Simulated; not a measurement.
# Sc2NO2 MXene monolayer in a perpendicular field, part 2 of 2

What dipole does a perpendicular field induce in the Sc2NO2 MXene monolayer? A positive field points along +c.

Plane-wave DFT, PBE-D3(BJ), built-in PAW.

So far. Step 9 (Response, atoms held): The induced dipole is that of a conductor 5.48 Å thick. Step 10 (Relaxing in the field, field 0.1 V/Å): The dipole is 0.0294 e·Å.

## 11. Relaxing in the field, field -0.1 V/Å (continued)

No atom moved by 0.005 Å in the relaxation.

Numbers from this step:

```yaml
dipole_along_the_normal: -0.02938 e·Å
```

The relaxation took 4 steps and lowered the energy by 1.0e-4 eV; the largest force on the free atoms ends at 4.0e-4 eV/Å.

The dipole is -0.0294 e·Å.

## 12. Response, atoms relaxed

This step: plane-wave DFT, PBE-D3(BJ), built-in PAW; response to a field along the normal, atoms relaxed.

The same analysis on the two relaxed runs holds the ionic part too; their mesh is coarser, so small differences from the held value can come from that.

Numbers from this step:

| Item | Value |
| --- | --- |
| equivalent conductor thickness p/(ε₀AE) | 5.893 Å |

Table of dipole of the cell by applied field:

```
applied field (V/Å)  dipole of the cell (e·Å)
            -0.1000                   -0.0294
             0.1000                    0.0294
```

Local field over the applied field, running mean. From the potentials at -0.1 and 0.1 V/Å; running mean over 2.5 Å. Local field over applied field against z:

| z (Å) | local field over applied field |
| --- | --- |
| 4.03 | 1.000 |
| 4.48 | 1.000 |
| 4.78 | 1.000 |
| 5.23 | 0.999 |
| 5.53 | 0.997 |
| 5.97 | 0.991 |
| 6.42 | 0.973 |
| 6.72 | 0.945 |
| 7.17 | 0.815 |
| 7.47 | 0.765 |
| 7.92 | 0.775 |
| 8.36 | 0.573 |
| 8.66 | 0.275 |
| 9.11 | 0.0440 |
| 9.41 | 0.00121 |
| 9.86 | 0.0603 |
| 10.31 | 0.00175 |
| 10.61 | -0.0397 |
| 11.05 | 0.158 |
| 11.35 | 0.158 |
| 11.80 | -0.0397 |
| 12.10 | 0.00175 |
| 12.55 | 0.0603 |
| 13.00 | 0.00122 |
| 13.29 | 0.0440 |
| 13.74 | 0.275 |
| 14.04 | 0.573 |
| 14.49 | 0.775 |
| 14.94 | 0.765 |
| 15.24 | 0.815 |
| 15.68 | 0.945 |
| 15.98 | 0.973 |
| 16.43 | 0.991 |
| 16.88 | 0.997 |
| 17.18 | 0.999 |
| 17.63 | 1.000 |
| 17.92 | 1.000 |
| 18.37 | 1.000 |

Electrons, planar mean, per unit field. Table of induced electron density by z:

| z (Å) | induced electron density (e/Å³ per V/Å) |
| --- | --- |
| 5.0 | 2.4e-6 |
| 5.5 | 8.7e-6 |
| 6.0 | 3.6e-5 |
| 6.5 | 1.3e-4 |
| 7.0 | 4.3e-4 |
| 7.5 | 0.00142 |
| 8.0 | 0.00496 |
| 8.5 | 0.0181 |
| 9.0 | -0.0119 |
| 9.5 | -0.0411 |
| 10.0 | 0.0169 |
| 10.5 | 0.0214 |
| 11.0 | 0.00527 |
| 11.5 | -0.00753 |
| 12.0 | -0.0264 |
| 12.5 | -0.00615 |
| 13.0 | 0.0492 |
| 13.5 | -4.3e-4 |
| 14.0 | -0.0146 |
| 14.5 | -0.00383 |
| 15.0 | -0.00114 |
| 15.5 | -3.4e-4 |
| 16.0 | -9.8e-5 |
| 16.5 | -2.7e-5 |
| 17.0 | -7.6e-6 |
| 17.5 | -1.3e-6 |

The induced dipole is that of a conductor 5.89 Å thick.

## 13. Varying the input: scf.algorithm = "density_mixing"

This step: plane-wave DFT, PBE-D3(BJ), built-in PAW.

A run with a changed input: it repeats the earlier run at 0.05 V/Å with scf.algorithm to density_mixing.

Input file input.yaml:

```yaml
crystal:
  lattice:
    - [3.2275994101, 0.0, 0.0]
    - [-1.613799705, 2.7951830824, 0.0]
    - [0.0, 0.0, 22.405537135]
  atoms:
    - { symbol: O, position: [0.3333333333, 0.6666666667, 0.40168642] }
    - { symbol: Sc, position: [0.6666666667, 0.3333333333, 0.4370346768] }
    - { symbol: "N", position: [0.0, 0.0, 0.5] }
    - { symbol: Sc, position: [0.3333333333, 0.6666666667, 0.5629653232] }
    - { symbol: O, position: [0.6666666667, 0.3333333333, 0.59831358] }
kpoints:
  mp_grid: { grid: [18, 18, 1] }
  band_path:
    path: [[0, 0, 0], [0.5, 0, 0], [0.33333333, 0.33333333, 0], [0, 0, 0]]
    npoints: 16
hamiltonian:
  xc: pbe
  dispersion: d3bj
scf:
  occupations: { method: fermi_dirac, width: 0.05 }
  convergence: { dr2_threshold: 1.0e-10 }
  algorithm: density_mixing
efield:
  axis: 3
  dipole_correction: true
  ramp_position: 0.97
  ramp_width: 0.06
  amplitude: 0.05
output:
  write_potential: true
  write_density: true
  volumetric_format: npy
```

Run with:

```
> dft run input.yaml --threads 4 --pin off --max-ram 6144MiB --backend cpu --events-out ev --progress --plain --runs-dir out
```

Elapsed: 6.4 s, on 4 threads of Intel Xeon Platinum 8488C (Sapphire Rapids), shared host; peak memory 0.61 GiB.

This step gave:

```yaml
energy_at_zero_smearing: -5798.2452 eV
dipole_along_the_normal: 0.01365 e·Å
```

Electronic bands along the path, in eV, zero at the Fermi level:

```csv
point,band 17,band 18,band 19,band 20,band 21,band 22,band 23,band 24
Γ,-1.91,-0.05,0.60,0.60,4.61,4.61,4.78,5.41
halfway,-1.72,-0.81,-0.10,0.11,4.23,5.16,5.34,5.69
M,-1.33,-0.90,-0.46,-0.46,4.22,5.49,5.70,5.72
halfway,-1.61,-0.97,-0.60,-0.47,4.48,5.34,5.37,5.53
K,-1.57,-1.38,-0.56,-0.55,4.56,5.18,5.20,5.47
halfway,-1.84,-0.73,-0.38,0.03,4.31,5.17,5.53,5.72
Γ,-1.91,-0.05,0.60,0.60,4.61,4.61,4.78,5.41
```

| quantity | this run | earlier run | difference |
| --- | --- | --- | --- |
| dipole along the normal (e·Å) | 0.01365 | 0.01365 | 0 |

The dipole moves by under 0.5 % or 5e-5 e·Å.

Of the bands kept, 3 cross the Fermi level on this path.

## 14. Varying the input

Another changed input: it repeats the earlier run at 0.05 V/Å with kpoints.mp_grid.grid from [18, 18, 1] to [9, 9, 1] and basis.ecutwfc to 36.7 Ry.

Changes to input.yaml since step 13:

```diff
@@ -12,3 +12,3 @@
 kpoints:
-  mp_grid: { grid: [18, 18, 1] }
+  mp_grid: { grid: [9, 9, 1] }
   band_path:
@@ -22,3 +22,2 @@
   convergence: { dr2_threshold: 1.0e-10 }
-  algorithm: density_mixing
 efield:
@@ -33 +32,3 @@
   volumetric_format: npy
+basis:
+  ecutwfc: "36.7 Ry"
```

The job ended after 4.1 s (4 threads; peak memory 0.59 GiB; 15 s of CPU time).

| quantity | this run | earlier run | difference |
| --- | --- | --- | --- |
| dipole along the normal (e·Å) | 0.01365 | 0.01365 | 1.1e-6 |

The dipole moves by under 0.5 % or 5e-5 e·Å.

The change did no harm here.

## 15. Results

```json
{
 "gap without field": "none",
 "work function, upper face": "7.32 eV",
 "equivalent conductor thickness, atoms held": "5.48 Å",
 "equivalent conductor thickness, atoms relaxed": "5.89 Å"
}
```

The induced dipole equals that of a perfect conductor 5.48 Å thick, while the outer atoms lie 4.41 Å apart. Letting the atoms follow the field adds 0.42 Å to the equivalent conductor thickness: the ionic part of the response. There is no gap over 0.03 eV, with or without the field. The first relaxation ran with spin and lost its moment, and the later runs have none; other magnetic states were not tried. The MXene's terminations sit over the metal atoms of its far layer; the site over carbon or nitrogen, which some compounds prefer, was not run.

[Logs are printed without paths, hosts, clocks, repeated set-up lines and the standing remarks that a program may print on its own settings, such as how far it seeks lower states.]

[Hosts, paths, dates, database ids (printed as entryN), source tags and the programs' standing remarks are cut or masked in the printed files.]

[Maps of the electrostatic potential energy from the program leave out the sawtooth potential of an applied field or a dipole correction, so their vacuum need not be flat; planar profiles and work functions include it.]
